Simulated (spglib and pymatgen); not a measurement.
An unreduced description of a crystal follows.

```xyz
36
Lattice="0.0000 -8.6406 0.0000 0.0000 8.6406 -11.2655 5.5584 0.0000 0.0000" Properties=species:S:1:pos:R:3 pbc="T T T"
K      0.8778    -2.0331    -0.0412
K      3.3558     1.2417    -5.6740
K      0.5766    -6.3534    -2.5151
K      3.6571     5.5620    -8.1479
O      1.8261     3.3698    -7.3143
O      1.6960    -2.8454    -3.9943
O      5.3168     1.4750    -9.8276
O      4.4753    -2.2664    -4.1948
O      2.5376     2.0539    -9.6271
O      2.4075    -4.1613    -1.6815
O      0.7884    -1.6616    -8.5602
O      3.5676     5.1904   -10.8944
O      3.5465    -4.7964    -4.1622
O      5.1262     2.8039    -7.4742
O      2.9061    -1.3108    -1.9305
O      1.3275     0.5193    -7.5632
O      0.1269    -3.8010    -6.2587
O      1.8867    -1.5164    -6.3477
O      4.6659    -3.5954    -1.8415
O      3.4664    -0.4761    -9.6597
O      4.1067    -5.6311    -0.6259
O      0.7672    -0.3154    -4.0270
O      3.4453     0.8701    -2.9275
O      5.1868    -0.9505    -6.5076
O      4.6053     0.1590    -0.8749
O      0.6872     4.0049    -9.7949
O      0.6661     2.6587    -5.2617
O      2.3469    -7.9157    -0.7149
S      0.9123    -0.8623    -7.3514
S      3.6915    -4.2495    -0.8377
S      0.5421     3.4580    -6.4705
S      3.3213     0.0709    -1.7187
V      3.6854     0.9375   -10.4325
V      0.9062     2.5913    -9.0221
V      0.5482    -1.7290    -4.7998
V      3.3275    -3.3828    -3.3893
```

Question: What is the symmetry of this crystal? Give space group, standard cell and sites.

Answer: Orthorhombic, point group 222, Pearson symbol oP36; the primitive cell holds 36 atoms. Sites, in one of the equivalent choices of origin:

Space group P2₁2₁2₁ (No. 19); a = 5.558 Å, b = 8.641 Å, c = 11.266 Å, α = β = γ = 90.00°

```csv
atom,site,symmetry,x,y,z
K,4a,1,0.0271,0.1895,0.6402
V,4a,1,0.0322,0.6543,0.4374
S,4a,1,0.0333,0.0540,0.2891
O,4a,1,0.2086,0.1297,0.2000
O,4a,1,0.6743,0.2165,0.0089
O,4a,1,0.0110,0.1465,0.3964
O,4a,1,0.1977,0.5642,0.2858
O,4a,1,0.4928,0.0093,0.4940
O,4a,1,0.3920,0.1059,0.8079
```

The structure is the DFT-relaxed one (GGA, GGA+U or r2SCAN) of Materials Project entry mp-554334. By spglib and pymatgen, symprec 0.01 Å.
